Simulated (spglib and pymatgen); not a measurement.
Space group P6₃/mmc (No. 194); a = b = 4.8945 Å, c = 7.7066 Å, α = β = 90.00°, γ = 120.00°

```
atom  site  symmetry       x       y       z
----  ----  --------  ------  ------  ------
Nd      2a      -3m.  0.0000  0.0000  0.0000
Pb      2d      -6m2  0.6667  0.3333  0.2500
Au      2c      -6m2  0.3333  0.6667  0.2500
```

In a 2×2×2 supercell of the conventional cell, repeated periodically, the Pb atom at (0.6667, 0.3333, 0.2500) of the first cell is removed; no atom relaxes.

### Question
What space group results, and how do the sites split?

### Answer
Hexagonal, point group -6m2 (order 12, from 24), Pearson symbol hP47. Sites in one of the equivalent settings:

Space group P-6m2 (No. 187); a = b = 9.789 Å, c = 15.413 Å, α = β = 90.00°, γ = 120.00°

```
atom  site  symmetry       x       y       z
----  ----  --------  ------  ------  ------
Nd      6n       .m.  0.1667  0.3333  0.1250
Nd      6n       .m.  0.1667  0.3333  0.3750
Nd      2i       3m.  0.6667  0.3333  0.1250
Nd      2i       3m.  0.6667  0.3333  0.3750
Pb      1b      -6m2  0.0000  0.0000  0.5000
Pb      3j       mm2  0.0000  0.5000  0.0000
Pb      3k       mm2  0.5000  0.5000  0.5000
Pb      6n       .m.  0.3333  0.1667  0.2500
Pb      2h       3m.  0.3333  0.6667  0.2500
Au      2g       3m.  0.0000  0.0000  0.2500
Au      6n       .m.  0.5000  0.5000  0.2500
Au      3j       mm2  0.3333  0.1667  0.0000
Au      3k       mm2  0.3333  0.1667  0.5000
Au      1c      -6m2  0.3333  0.6667  0.0000
Au      1d      -6m2  0.3333  0.6667  0.5000
```

The structure is the DFT-relaxed one (GGA, GGA+U or r2SCAN) of Materials Project entry mp-1018825. (spglib and pymatgen; tolerance 0.01 Å.)
